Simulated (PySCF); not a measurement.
Gas-phase reaction: trisilylamine + 2 SiH + 4 NH → 5 HSiNH2

Computed with PySCF and rigid-rotor harmonic-oscillator thermochemistry at 1 bar. † marks an energy on the PBE0/def2-TZVP geometry and frequencies. Open shells (unrestricted): SiH (multiplicity 2), NH (multiplicity 3); the rest are closed-shell singlets. Spin-orbit splitting is ignored; it lowers the true energy and changes the entropy of SiH. HSiNH2: computed as isolated molecules; such fragments, hydroxides, amides, oligomers or adducts are transient or little studied in the gas.

PBE/def2-TZVP† gives ΔH°(298 K) = -1619 kJ.

Q: What do ωB97X-V/def2-TZVP†, BLYP/def2-TZVP†, LDA/def2-TZVP† give?

A: ωB97X-V/def2-TZVP†: -1505 kJ; BLYP/def2-TZVP†: -1564 kJ; LDA/def2-TZVP†: -1944 kJ. For scale, ΔH°(298 K) is -1619 kJ at this level, -1566 kJ at ωB97M-V/def2-TZVP†, and runs from -1944 to -659 kJ over the 17 levels computed.
